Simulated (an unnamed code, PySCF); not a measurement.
Gas-phase reaction (SMILES): CO[Si](O)(O)O [trihydroxy(methoxy)silane] + N (NH3) -> N[Si](O)(O)O + CO (CH4O) [methanol]; ammonia cleaves one Si-O bond, a model of a ligand-exchange step.

Structures are relaxed separately at B3LYP-D3(BJ)/def2-TZVP in the unnamed code, one conformer each, not searched for the lowest. Valence correlation only, unless marked. Spin-orbit coupling is left out. Non-relativistic. CBS(X,Y): correlation extrapolated as X^-3; Hartree-Fock from the larger set. Thermal terms are rigid-rotor harmonic-oscillator values from B3LYP-D3(BJ) frequencies (unnamed code or PySCF) at 298.15 K and 1 atm. 1 Eh = 627.5095 kcal/mol.

```csv
species,"E, CCSD(T)/CBS(cc-pV(T+d)Z,cc-pV(Q+d)Z) (unnamed code) (Eh)","E, wB97X-V/def2-TZVPD (unnamed code) (Eh)",H - E (Eh)
CO[Si](O)(O)O,-631.63412,-632.31930,0.09575
N (NH3),-56.50369,-56.56167,0.03799
N[Si](O)(O)O,-572.50706,-573.12814,0.07786
CO (CH4O),-115.60979,-115.73216,0.05533
```

Task: Work out ΔE and ΔH at 298.15 K at the first level, then ΔH at the second.

Result: 
1. ΔE = [(-572.50706) + (-115.60979)] - [(-631.63412) + (-56.50369)] = 0.02096 Eh = 13.2 kcal/mol at CCSD(T)/CBS(cc-pV(T+d)Z,cc-pV(Q+d)Z).
2. The terms H - E add up to -0.00055 Eh, so ΔH = (0.02096 + (-0.00055))×627.5095 = 12.8 kcal/mol.
3. At wB97X-V/def2-TZVPD the same steps give ΔE = 13.0 and ΔH = 12.6 kcal/mol, a shift of -0.2 from the first level.
4. These values are not checked against measurement here, since the tables used lack a sound gas-phase enthalpy of formation for at least one species.
